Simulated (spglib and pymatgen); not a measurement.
Y2Ti2S2O5: tetragonal, a = 3.7960 Å, b = 3.7960 Å, c = 23.0907 Å, α = 90.00°, β = 90.00°, γ = 90.00°.

Compute d for (-2 2 3) and (112) and their interplanar angle.

d(-2 2 3) = 1.322 Å, d(112) = 2.614 Å, angle between normals 87.8°; both lie in the zone [1 7 -4].

Compute d for (001) and (-2 3 -1) and their interplanar angle.

d(001) = 23.091 Å, d(-2 3 -1) = 1.052 Å, angle between normals 92.6°; both lie in the zone [-3 -2 0].

Compute d for (3 1 -2) and (231) and their interplanar angle.

d(3 1 -2) = 1.194 Å, d(231) = 1.052 Å, angle between normals 38.8°; both lie in the zone [1 -1 1].

Coordinates from mp-25305 of the Materials Project (computed, not measured). (spglib and pymatgen; tolerance 0.01 Å.)
